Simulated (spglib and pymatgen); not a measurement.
```yaml
crystal:
  lattice:
    - [4.44326, 0.00000, 0.00000]
    - [-2.22163, 3.84798, 0.00000]
    - [0.00000, 0.00000, 7.38766]
  atoms:
    - { symbol: Ca, position: [0.00000, 0.00000, 0.25000] }
    - { symbol: Ca, position: [0.00000, 0.00000, 0.75000] }
    - { symbol: Ga, position: [0.33333, 0.66667, 0.04253] }
    - { symbol: Ga, position: [0.66667, 0.33333, 0.95747] }
    - { symbol: Ga, position: [0.66667, 0.33333, 0.54253] }
    - { symbol: Ga, position: [0.33333, 0.66667, 0.45747] }
```

Task: Write the same structure as an XYZ file.

Result: 
```xyz
6
Lattice="4.4433 0.0000 0.0000 -2.2216 3.8480 0.0000 0.0000 0.0000 7.3877" Properties=species:S:1:pos:R:3 pbc="T T T"
Ca     0.0000     0.0000     1.8469
Ca     0.0000     0.0000     5.5407
Ga     0.0000     2.5653     0.3142
Ga     2.2216     1.2827     7.0735
Ga     2.2216     1.2827     4.0080
Ga     0.0000     2.5653     3.3796
```

Coordinates from mp-11284 of the Materials Project (computed, not measured). By spglib and pymatgen, symprec 0.01 Å.
